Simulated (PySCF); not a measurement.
Gas-phase reaction: GeH3Cl + 3 HF ⇌ GeF3 + Cl + 6 H

Method: PySCF energies (xtb for GFN2) plus ideal-gas RRHO corrections (1 bar). † marks an energy on the PBE0/def2-TZVP geometry and frequencies; other levels use their own. MP2 and CCSD(T) freeze the core. Open shells (unrestricted): GeF3 (multiplicity 2), Cl (multiplicity 2, electronic degeneracy 6), H (multiplicity 2); the rest are closed-shell singlets. GFN2 has no spin-polarisation term. Spin-orbit splitting is ignored; it lowers the true energy and changes the entropy of Cl. B3LYP is the form with VWN-RPA correlation. Ge: all electrons, no relativistic terms. GeF3: computed as isolated molecules; such fragments, hydroxides, amides, oligomers or adducts are transient or little studied in the gas. MP2 isn't extrapolated to the basis-set limit; its ΔH°(298 K) is 1385.6 kJ in def2-SVP and 1494.2 kJ in def2-TZVPP. CCSD(T) isn't extrapolated to the basis-set limit; its ΔH°(298 K) is 1453.7 kJ in def2-SVP and 1547.8 kJ in def2-TZVPP. The harmonic model lacks anharmonicity and excited electronic states, which grow with temperature; levels with a mode under 35 cm⁻¹ are left out.

```json
[
 {"level": "B3LYP/def2-TZVP†", "ΔE electronic, kJ": "1621", "ΔH°(298 K), kJ": "1519", "ΔS°(298 K), J/K": "372", "ΔG°(1200 K), kJ": "1026"},
 {"level": "BLYP/def2-TZVP†", "ΔE electronic, kJ": "1582", "ΔH°(298 K), kJ": "1481", "ΔS°(298 K), J/K": "372", "ΔG°(1200 K), kJ": "988"},
 {"level": "CCSD(T)/def2-TZVPP†", "ΔE electronic, kJ": "1650", "ΔH°(298 K), kJ": "1548", "ΔS°(298 K), J/K": "372", "ΔG°(1200 K), kJ": "1055"},
 {"level": "GFN2-xTB", "ΔE electronic, kJ": "1688", "ΔH°(298 K), kJ": "1593", "ΔS°(298 K), J/K": "397", "ΔG°(1200 K), kJ": "1066"},
 {"level": "M06-2X/def2-TZVP†", "ΔE electronic, kJ": "1580", "ΔH°(298 K), kJ": "1478", "ΔS°(298 K), J/K": "372", "ΔG°(1200 K), kJ": "985"},
 {"level": "MP2/def2-SVP†", "ΔE electronic, kJ": "1487", "ΔH°(298 K), kJ": "1386", "ΔS°(298 K), J/K": "372", "ΔG°(1200 K), kJ": "892"},
 {"level": "PBE/def2-TZVP†", "ΔE electronic, kJ": "1574", "ΔH°(298 K), kJ": "1472", "ΔS°(298 K), J/K": "372", "ΔG°(1200 K), kJ": "979"},
 {"level": "PBE0/def2-TZVP", "ΔE electronic, kJ": "1592", "ΔH°(298 K), kJ": "1490", "ΔS°(298 K), J/K": "372", "ΔG°(1200 K), kJ": "997"},
 {"level": "r2SCAN/def2-TZVP†", "ΔE electronic, kJ": "1588", "ΔH°(298 K), kJ": "1486", "ΔS°(298 K), J/K": "372", "ΔG°(1200 K), kJ": "993"},
 {"level": "ωB97M-V/def2-TZVP†", "ΔE electronic, kJ": "1626", "ΔH°(298 K), kJ": "1524", "ΔS°(298 K), J/K": "372", "ΔG°(1200 K), kJ": "1031"},
 {"level": "ωB97X-V/def2-TZVP†", "ΔE electronic, kJ": "1614", "ΔH°(298 K), kJ": "1512", "ΔS°(298 K), J/K": "372", "ΔG°(1200 K), kJ": "1019"}
]
```
ΔH° is lowest at MP2/def2-SVP† and highest at GFN2-xTB. No reference value is set beside these.
